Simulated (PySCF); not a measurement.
Gas-phase reaction: 2 CH2Cl2 + 2 C2H4 = C2Cl4 + 2 C2H6

Computed with PySCF and rigid-rotor harmonic-oscillator thermochemistry at 1 bar. Table values come from the NASA 1993 polynomials. † marks an energy on the PBE0/def2-TZVP geometry and frequencies. All species are closed-shell singlets. The table's entry may be an old estimate for C2Cl4 (not checked at source).

HF/def2-TZVP† gives ΔH°(298 K) = -37.9 kJ.

Question: What does M06-2X/def2-TZVP† give, and where does the table lie?

Answer: M06-2X/def2-TZVP†: -109.8 kJ. Table: -94.0 kJ.
